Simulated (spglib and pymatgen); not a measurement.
**LaSnRh: one structure**

```cif
data_La3Rh3Sn3
_chemical_formula_sum 'La3 Sn3 Rh3'
_space_group_name_H-M_alt 'P-62m'
_space_group_IT_number 189
_space_group_name_Hall 'P -6 -2'
_cell_length_a 7.50963
_cell_length_b 7.50963
_cell_length_c 4.24698
_cell_angle_alpha 90.000
_cell_angle_beta 90.000
_cell_angle_gamma 120.000
loop_
_atom_site_label
_atom_site_type_symbol
_atom_site_symmetry_multiplicity
_atom_site_Wyckoff_symbol
_atom_site_fract_x
_atom_site_fract_y
_atom_site_fract_z
_atom_site_occupancy
La1 La 3 f 0.00000 0.58383 0.00000 1
Sn1 Sn 3 g 0.75473 0.75473 0.50000 1
Rh1 Rh 2 d 0.33333 0.66667 0.50000 1
Rh2 Rh 1 a 0.00000 0.00000 0.00000 1
```

Problem. Which lines does a powder of this crystal give with Cu Kα radiation (λ = 1.54184 Å)?

Solution. Simulated powder pattern, Cu Kα, λ = 1.54184 Å (kinematic, ideal powder, no thermal factors, no anomalous dispersion; the 30 strongest lines at most, above 1 %, up to 2θ = 90°):

| 2θ (°) | I/Imax (%) | hkl |
|---|---|---|
| 27.43 | 5.6 | (2 0 -2 0) |
| 31.81 | 91 | (1 1 -2 1) |
| 34.75 | 100 | (2 0 -2 1) |
| 36.56 | 52 | (2 1 -3 0) |
| 41.66 | 26 | (3 0 -3 0) |
| 42.49 | 28 | (2 1 -3 1) |
| 42.57 | 31 | (0002) |
| 48.49 | 4.8 | (2 2 -4 0) |
| 50.61 | 9.1 | (3 1 -4 0) |
| 55.34 | 17 | (3 1 -4 1) |
| 56.61 | 4.2 | (4 0 -4 0) |
| 57.34 | 27 | (2 1 -3 2) |
| 61.09 | 16 | (3 0 -3 2) |
| 65.81 | 6.7 | (4 1 -5 0) |
| 66.41 | 27 | (3 2 -5 1) |
| 66.47 | 3.6 | (2 2 -4 2) |
| 68.22 | 7.4 | (3 1 -4 2) |
| 69.88 | 7.9 | (4 1 -5 1) |
| 71.18 | 8.7 | (1 1 -2 3) |
| 72.70 | 4.3 | (5 0 -5 0) |
| 72.87 | 11 | (2 0 -2 3) |
| 73.34 | 3.8 | (4 0 -4 2) |
| 76.04 | 3.9 | (3 3 -6 0) |
| 76.61 | 5.0 | (5 0 -5 1) |
| 77.87 | 4.4 | (2 1 -3 3) |
| 81.53 | 4.9 | (4 2 -6 1) |
| 81.59 | 7.2 | (4 1 -5 2) |
| 86.39 | 6.0 | (5 1 -6 1) |
| 87.62 | 4.8 | (3 1 -4 3) |
| 88.06 | 5.5 | (5 0 -5 2) |

Structure: Materials Project mp-12378, relaxed with DFT. Worked out with spglib and pymatgen to 0.01 Å.
